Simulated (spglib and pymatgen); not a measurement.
Space group Pnma (No. 62); a = 10.280 Å, b = 3.926 Å, c = 13.033 Å, α = β = γ = 90.00°

| atom | site | symmetry | x | y | z |
|---|---|---|---|---|---|
| Y | 4c | .m. | 0.4937 | 0.2500 | 0.2497 |
| Cu | 4c | .m. | 0.2437 | 0.7500 | 0.2173 |
| Pb | 4c | .m. | 0.2448 | 0.2500 | 0.0021 |
| S | 4c | .m. | 0.2438 | 0.2500 | 0.3247 |
| S | 4c | .m. | 0.0613 | 0.7500 | 0.1119 |
| S | 4c | .m. | 0.0745 | 0.2500 | 0.6118 |

**Question.** List all atoms of the conventional cell.

**Answer.** 24 atoms, in fractional coordinates:

```tsv
atom	x	y	z
Y	0.0063	0.7500	0.7497
Y	0.4937	0.2500	0.2497
Y	0.5063	0.7500	0.7503
Y	0.9937	0.2500	0.2503
Cu	0.2437	0.7500	0.2173
Cu	0.2563	0.2500	0.7173
Cu	0.7437	0.7500	0.2827
Cu	0.7563	0.2500	0.7827
Pb	0.2448	0.2500	0.0021
Pb	0.2552	0.7500	0.5021
Pb	0.7448	0.2500	0.4979
Pb	0.7552	0.7500	0.9979
S	0.2438	0.2500	0.3247
S	0.2562	0.7500	0.8247
S	0.7438	0.2500	0.1753
S	0.7562	0.7500	0.6753
S	0.0613	0.7500	0.1119
S	0.4387	0.2500	0.6119
S	0.5613	0.7500	0.3881
S	0.9387	0.2500	0.8881
S	0.0745	0.2500	0.6118
S	0.4255	0.7500	0.1118
S	0.5745	0.2500	0.8882
S	0.9255	0.7500	0.3882
```

The structure is the DFT-relaxed one (GGA, GGA+U or r2SCAN) of Materials Project entry mp-542802. Worked out with spglib and pymatgen to 0.01 Å.
